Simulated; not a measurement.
Surface: beta-cristobalite SiO2(111) with single silanols, 2x2 cell, lowest Si atoms H-capped and held; cell 10.3 x 10.3 Å at 60°; in-plane lattice constant set by hand; about 7 Å thick over its heavy atoms, 24 atoms held. All values below come from PBE-D3(BJ) (plane waves to 420 eV, PAW). Sampling: 1x1x1 k points. The slab states were run without spin polarisation. No spin-orbit coupling. Slab thickness, cell and mesh are as stated and are not converged limits. Energies are static: no zero-point or thermal part.

Input file (the product of an earlier step (HBr replaces an OH group, which becomes water, the proton passing through a water molecule)):

Input for a build of the program from before 0.2:
```yaml
crystal:
  lattice:
    - [10.32375901, 0.0, 0.0]
    - [5.1618795, 8.94063756, 0.0]
    - [0.0, 0.0, 25.0]
  symmetry: { detect: false }
  atoms:
    - { symbol: Si, position: [-0.004988526, 0.003801192, 0.306637007] }
    - { symbol: Si, position: [0.154570255, 0.176518031, 0.264252471] }
    - { symbol: Si, position: [0.166666482, 0.166667085, 0.1398256] }
    - { symbol: Si, position: [0.333333522, 0.333333051, 0.0976792] }
    - { symbol: Si, position: [-0.034694974, 0.506022391, 0.306287865] }
    - { symbol: Si, position: [0.136257189, 0.668841002, 0.26547882] }
    - { symbol: Si, position: [0.166666997, 0.666666103, 0.1398256] }
    - { symbol: Si, position: [0.333333478, 0.833333188, 0.0976792] }
    - { symbol: Si, position: [0.483660923, 0.001231374, 0.307512743] }
    - { symbol: Si, position: [0.66142736, 0.154726192, 0.263868857] }
    - { symbol: Si, position: [0.66666653, 0.166667085, 0.1398256] }
    - { symbol: Si, position: [0.83333357, 0.333333051, 0.0976792] }
    - { symbol: Si, position: [0.47111072, 0.487821573, 0.30287485] }
    - { symbol: Si, position: [0.630942984, 0.66951276, 0.264911508] }
    - { symbol: Si, position: [0.666667045, 0.666666103, 0.1398256] }
    - { symbol: Si, position: [0.833333526, 0.833333188, 0.0976792] }
    - { symbol: O, position: [0.077550816, -0.154419802, 0.273479875] }
    - { symbol: O, position: [0.088528455, 0.09096409, 0.30038389] }
    - { symbol: O, position: [-0.17180382, 0.112481561, 0.28272744] }
    - { symbol: O, position: [0.048009427, 0.35729965, 0.268379578] }
    - { symbol: O, position: [0.161059454, 0.127158219, 0.202211502] }
    - { symbol: O, position: [0.322387298, 0.130896177, 0.284067465] }
    - { symbol: O, position: [0.276370945, 0.236317599, 0.1322716] }
    - { symbol: O, position: [0.223960491, 0.013116514, 0.1055828] }
    - { symbol: O, position: [0.000605977, 0.289467052, 0.1184036] }
    - { symbol: O, position: [0.500405554, 0.289567716, 0.1186756] }
    - { symbol: O, position: [0.223307819, 0.513286661, 0.1053744] }
    - { symbol: O, position: [0.014878366, 0.626771005, 0.287690657] }
    - { symbol: O, position: [-0.215433013, 0.587512658, 0.299066977] }
    - { symbol: O, position: [0.291872942, 0.568153802, 0.2989591] }
    - { symbol: O, position: [0.168507639, 0.626295129, 0.202691582] }
    - { symbol: O, position: [-0.000595815, 0.789671872, 0.1198724] }
    - { symbol: O, position: [0.27578915, 0.736239441, 0.131356] }
    - { symbol: O, position: [0.49957222, 0.789564497, 0.1196936] }
    - { symbol: O, position: [0.597871531, 0.066988189, 0.298745257] }
    - { symbol: O, position: [0.543126059, -0.150420519, 0.270521657] }
    - { symbol: O, position: [0.55393631, 0.337602581, 0.267730871] }
    - { symbol: O, position: [0.663933222, 0.117208616, 0.200984472] }
    - { symbol: O, position: [0.723813083, 0.013213823, 0.1054652] }
    - { symbol: O, position: [0.776367568, 0.236310888, 0.1322488] }
    - { symbol: O, position: [0.723453385, 0.513189352, 0.1055204] }
    - { symbol: O, position: [0.525148618, 0.605259113, 0.288719056] }
    - { symbol: O, position: [0.6655561, 0.624721903, 0.202327874] }
    - { symbol: O, position: [0.775811586, 0.736245034, 0.1314384] }
    - { symbol: H, position: [0.336608883, 0.299447325, 0.040154] }
    - { symbol: H, position: [0.338665369, 0.800262839, 0.04] }
    - { symbol: H, position: [0.836013488, 0.299826492, 0.0401376] }
    - { symbol: H, position: [0.838969289, 0.799912753, 0.0400264] }
    - { symbol: O, position: [-0.013685263, -0.027304958, 0.370531335] }
    - { symbol: H, position: [-0.024750232, -0.114164554, 0.377265665] }
    - { symbol: O, position: [0.457377485, 0.739243322, 0.412318669] }
    - { symbol: H, position: [0.403054631, 0.698045876, 0.39381244] }
    - { symbol: O, position: [0.00639964, 0.463697472, 0.369025137] }
    - { symbol: H, position: [-0.074652758, 0.46946113, 0.39130918] }
    - { symbol: O, position: [0.475922235, -0.032448749, 0.369945859] }
    - { symbol: H, position: [0.467730575, -0.121459184, 0.380077508] }
    - { symbol: O, position: [0.773529534, 0.472824909, 0.431859526] }
    - { symbol: H, position: [0.555794859, 0.653388012, 0.42073806] }
    - { symbol: H, position: [0.810775981, 0.428761508, 0.467048346] }
    - { symbol: Br, position: [0.5275972, 0.396878389, 0.386479201] }
    - { symbol: H, position: [0.742521511, 0.406494336, 0.415113576] }
basis:
  ecutwfc: 420
  ecutrho_ratio: 4
  xc_grid: 2
kpoints:
  mp_grid: { grid: [1, 1, 1], shift: [0.0, 0.0, 0.0] }
hamiltonian:
  xc: pbe
  dispersion: d3bj
  pseudopotentials: { kind: paw }
scf:
  n_bands: 154
  occupations: { method: fermi_dirac, width: 0.01 }
  lower_state_search: "off"
output:
  forces: true
efield:
  axis: 3
  dipole_correction: true
  ramp_position: 0.793
  ramp_width: 0.04
relax:
  f_tol: 0.03
  max_steps: 90
  adjacent_minimum: "off"
  escape_saddle: false
  constraints:
    - { sites: [2, 3, 6, 7, 10, 11, 14, 15, 22, 23, 24, 25, 26, 31, 32, 33, 38, 39, 40, 43, 44, 45, 46, 47] }
```

Output, shortened:

```
Relaxation: its limit of steps is 90 (relax.max_steps)
WARN dft: RAYON_NUM_THREADS=8 ignored (pool sized by the plan → 8); use --threads N
Pseudopotential: Si, paw, valence charge 4
Pseudopotential: O, paw, valence charge 6
Pseudopotential: H, paw, valence charge 1
Pseudopotential: Br, paw, valence charge 7
Basis set: ecut = 420 eV, 45035 PW (Γ), exchange–correlation on 144×144×360 points (8 copies of the dense FFT grid, shifted against one another)
Bands: 154, of which v1, the nominal top of the filled ones, is band 140 counted from 1 (139 counted from 0)
Symmetry: 1 space group operations
k-points: 1
Initial density: superposition of atomic densities (neutral atoms: chi_scale 0, normalization atom), corrected by the library's trained network
Initial wavefunctions: pseudopotential atomic-orbital guess
Eigensolver: davidson (1 slots, one band per worker (no LLC map))
Functional: x = pbe(κ = 0.804, μ = 0.219515), c = pbe(β = 0.066725)
SCF iter   1: F=—  HF=-31912.299417 eV  |F-HF|=—  |Δ(HF+E_count)|=         —  Δρ=1.36e-3  dr2=1.22e-1  ethr=1.77e-3  p=-0.134 e·Å  D=-1.05e-2 V/Å  ΔV_dip=0.26 eV  dr2_dipole=4.48e-3  ⟨swp⟩=9.0  Hψ=852  notcnv=0  defer=3
SCF iter   2: F=—  HF=-31912.271118 eV  |F-HF|=—  |Δ(HF+E_count)|=   2.83e-2  Δρ=7.16e-4  dr2=1.34e-2  ethr=4.36e-5  p=-0.004 e·Å  D=-3.35e-4 V/Å  ΔV_dip=0.01 eV  dr2_dipole=3.14e-4  ⟨swp⟩=5.0  Hψ=324  notcnv=0  defer=6
SCF iter   3: F=—  HF=-31912.271078 eV  |F-HF|=—  |Δ(HF+E_count)|=   3.94e-5  Δρ=3.11e-4  dr2=2.15e-3  ethr=4.79e-6  p=0.043 e·Å  D=3.34e-3 V/Å  ΔV_dip=-0.08 eV  dr2_dipole=2.61e-5  ⟨swp⟩=4.0  Hψ=316  notcnv=0  defer=6
SCF iter   4: F=—  HF=-31912.271587 eV  |F-HF|=—  |Δ(HF+E_count)|=   5.08e-4  Δρ=1.54e-4  dr2=3.72e-4  ethr=7.69e-7  p=0.059 e·Å  D=4.59e-3 V/Å  ΔV_dip=-0.11 eV  dr2_dipole=3.03e-7  ⟨swp⟩=4.0  Hψ=299  notcnv=0  defer=6
SCF iter   5: F=—  HF=-31912.271689 eV  |F-HF|=—  |Δ(HF+E_count)|=   1.02e-4  Δρ=4.12e-5  dr2=2.48e-5  ethr=1.33e-7  p=0.060 e·Å  D=4.70e-3 V/Å  ΔV_dip=-0.12 eV  dr2_dipole=1.41e-8  ⟨swp⟩=3.0  Hψ=334  notcnv=0  defer=6
SCF iter   6: F=-31912.271699 eV  HF=-31912.271699 eV  |F-HF|=5.03e-7  |Δ(HF+E_count)|=   1.04e-5  Δρ=1.40e-5  dr2=2.85e-6  ethr=8.04e-9  p=0.060 e·Å  D=4.69e-3 V/Å  ΔV_dip=-0.12 eV  dr2_dipole=1.20e-8  ⟨swp⟩=5.0  Hψ=648  notcnv=0
SCF 1 converged in 6 iterations: F = -31912.271699 eV  dr2 = 2.85e-6
relax step   1: F+E_penalty+E_count = -31912.27169876 eV  Δ(F+E_penalty+E_count) = +0.000e0 eV  max|allowed force component| = 4.166e-1 eV/Å  Δτ_max = 0.0000 Å  (6 SCF iters, accepted)
Initial density: handed on by an earlier stage of this run
Initial wavefunctions: those handed on with the density
SCF iter   1: F=—  HF=-31912.399009 eV  |F-HF|=—  |Δ(HF+E_count)|=         —  Δρ=5.66e-3  dr2=2.69e-1  ethr=9.28e-5  p=0.060 e·Å  D=4.69e-3 V/Å  ΔV_dip=-0.12 eV  dr2_dipole=9.31e-6  ⟨swp⟩=2.0  Hψ=683  notcnv=0  defer=6
SCF iter   2: F=—  HF=-31912.355637 eV  |F-HF|=—  |Δ(HF+E_count)|=   4.34e-2  Δρ=2.66e-3  dr2=4.57e-2  ethr=9.28e-5  p=0.067 e·Å  D=5.25e-3 V/Å  ΔV_dip=-0.13 eV  dr2_dipole=2.91e-5  ⟨swp⟩=3.0  Hψ=288  notcnv=0  defer=6
SCF iter   3: F=—  HF=-31912.360544 eV  |F-HF|=—  |Δ(HF+E_count)|=   4.91e-3  Δρ=5.79e-4  dr2=4.15e-3  ethr=1.63e-5  p=0.087 e·Å  D=6.83e-3 V/Å  ΔV_dip=-0.17 eV  dr2_dipole=3.71e-6  ⟨swp⟩=4.0  Hψ=306  notcnv=0  defer=6
[...]
relax step   2: F+E_penalty+E_count = -31912.35985290 eV  Δ(F+E_penalty+E_count) = -8.815e-2 eV  max|allowed force component| = 2.935e-1 eV/Å  Δτ_max = 0.1946 Å  (6 SCF iters, accepted)
relax step   3: F+E_penalty+E_count = -31912.41888713 eV  Δ(F+E_penalty+E_count) = -5.903e-2 eV  max|allowed force component| = 5.192e-1 eV/Å  Δτ_max = 0.1951 Å  (7 SCF iters, accepted)
relax step   4: F+E_penalty+E_count = -31912.45130049 eV  Δ(F+E_penalty+E_count) = -3.241e-2 eV  max|allowed force component| = 3.558e-1 eV/Å  Δτ_max = 0.1947 Å  (6 SCF iters, accepted)
relax step   5: F+E_penalty+E_count = -31912.46985679 eV  Δ(F+E_penalty+E_count) = -1.856e-2 eV  max|allowed force component| = 2.767e-1 eV/Å  Δτ_max = 0.1349 Å  (5 SCF iters, accepted)
relax step   6: F+E_penalty+E_count = -31912.48889891 eV  Δ(F+E_penalty+E_count) = -1.904e-2 eV  max|allowed force component| = 2.040e-1 eV/Å  Δτ_max = 0.2000 Å  (5 SCF iters, accepted)
relax step   7: F+E_penalty+E_count = -31912.49463904 eV  Δ(F+E_penalty+E_count) = -5.740e-3 eV  max|allowed force component| = 1.758e-1 eV/Å  Δτ_max = 0.2000 Å  (6 SCF iters, accepted)
relax step   8: F+E_penalty+E_count = -31912.50460247 eV  Δ(F+E_penalty+E_count) = -9.963e-3 eV  max|allowed force component| = 1.308e-1 eV/Å  Δτ_max = 0.1207 Å  (5 SCF iters, accepted)
relax step   9: F+E_penalty+E_count = -31912.50729011 eV  Δ(F+E_penalty+E_count) = -2.688e-3 eV  max|allowed force component| = 1.718e-1 eV/Å  Δτ_max = 0.1231 Å  (6 SCF iters, accepted)
relax step  10: F+E_penalty+E_count = -31912.51485958 eV  Δ(F+E_penalty+E_count) = -7.569e-3 eV  max|allowed force component| = 8.493e-2 eV/Å  Δτ_max = 0.1053 Å  (5 SCF iters, accepted)
relax step  11: F+E_penalty+E_count = -31912.51852216 eV  Δ(F+E_penalty+E_count) = -3.663e-3 eV  max|allowed force component| = 2.093e-1 eV/Å  Δτ_max = 0.0967 Å  (6 SCF iters, accepted)
relax step  12: F+E_penalty+E_count = -31912.52141559 eV  Δ(F+E_penalty+E_count) = -2.893e-3 eV  max|allowed force component| = 1.702e-1 eV/Å  Δτ_max = 0.0724 Å  (5 SCF iters, accepted)
relax step  13: F+E_penalty+E_count = -31912.52413548 eV  Δ(F+E_penalty+E_count) = -2.720e-3 eV  max|allowed force component| = 1.251e-1 eV/Å  Δτ_max = 0.0412 Å  (5 SCF iters, accepted)
relax step  14: F+E_penalty+E_count = -31912.52514355 eV  Δ(F+E_penalty+E_count) = -1.008e-3 eV  max|allowed force component| = 2.898e-2 eV/Å  Δτ_max = 0.0186 Å  (5 SCF iters, accepted)
relax step  15: F+E_penalty+E_count = -31912.52514396 eV  Δ(F+E_penalty+E_count) = -4.052e-7 eV  max|allowed force component| = 2.901e-2 eV/Å  Δτ_max = 0.0000 Å  (3 SCF iters, accepted)
[...]
  atom  61  H     -0.00115708    -0.00426659    -0.00119700
  max |Σ_I F_I| component: 8.02e-5 eV/Å
--- Relaxed structure (15 steps of the walk, 15 accepted, 0 SCFs on fresh bases) ---
  atoms:
    - { symbol: Si, position: [-0.009615, 0.013778, 0.304376] }
    - { symbol: Si, position: [0.164110, 0.173236, 0.264804] }
[... 45 such lines left out]
    - { symbol: H, position: [0.838969, 0.799913, 0.040026] }
    - { symbol: O, position: [-0.013447, -0.021451, 0.368130] }
    - { symbol: H, position: [-0.080702, -0.057274, 0.378169] }
    - { symbol: O, position: [0.496077, 0.766188, 0.430270] }
    - { symbol: H, position: [0.438687, 0.719466, 0.419228] }
    - { symbol: O, position: [0.015953, 0.469337, 0.369262] }
    - { symbol: H, position: [-0.062806, 0.476050, 0.393168] }
    - { symbol: O, position: [0.496212, -0.018087, 0.372080] }
    - { symbol: H, position: [0.488851, -0.099834, 0.390192] }
    - { symbol: O, position: [0.785036, 0.491272, 0.433363] }
    - { symbol: H, position: [0.598430, 0.681983, 0.434108] }
    - { symbol: H, position: [0.821781, 0.436507, 0.466694] }
    - { symbol: Br, position: [0.512800, 0.432964, 0.388418] }
    - { symbol: H, position: [0.738663, 0.441446, 0.414508] }
```

The cristobalite slab is an idealised model of a hydroxylated silica surface, not a relaxed bulk phase.
